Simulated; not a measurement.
## Worked sum: formation energy of CuCl (P3₁21) from the elements

Consider the formation energy of CuCl (P3₁21) from the elements. Reaction: Cu (fcc) + 1/2 Cl2 (gas) → CuCl (P3₁21). Negative: the products are lower in energy. The value is per atom of the solid.

CuCl (P3₁21), 6 atoms in the cell; this is a structure built by hand that this text hasn't matched to a measured one; spin state with PBE: run without spin. Conventional cell: a = 3.8933 Å, b = 3.8933 Å, c = 9.1667 Å, α = 90.00°, β = 90.00°, γ = 120.00°.

Setting: static, neutral cells (PAW) whose structures rest at the PBE+D3(BJ) level. The program runs with its default PAW set. Other levels take these structures. The lattices are those relaxed with PBE+D3(BJ), so at other levels the solids can be strained. A dispersion term (D3(BJ), or D4 for r2SCAN) was computed beside these levels and is taken off wherever the name lacks it. The d electrons get no Hubbard U.

Total energies of the cells in eV, at zero smearing width. They compare only within one column; the weights balance every element.

```
cell          atoms  weight           PBE
------------  -----  ------  ------------
CuCl (P3₁21)      6      +1  -23115.97750
Cu (fcc)          1      −3   -6625.15759
Cl2 (gas)         2    −3/2   -2158.88836
```

PBE: (-23115.97750) − 3 × (-6625.15759) − 3/2 × (-2158.88836) = -2.172 eV; dividing by 6 atoms gives -0.36 eV/atom.

What follows from the PBE value: A formula unit of CuCl has 2 atoms, so it forms with -0.3620 × 2 = -0.724 eV, or -69.9 kJ/mol at 96.485 kJ/mol per eV.
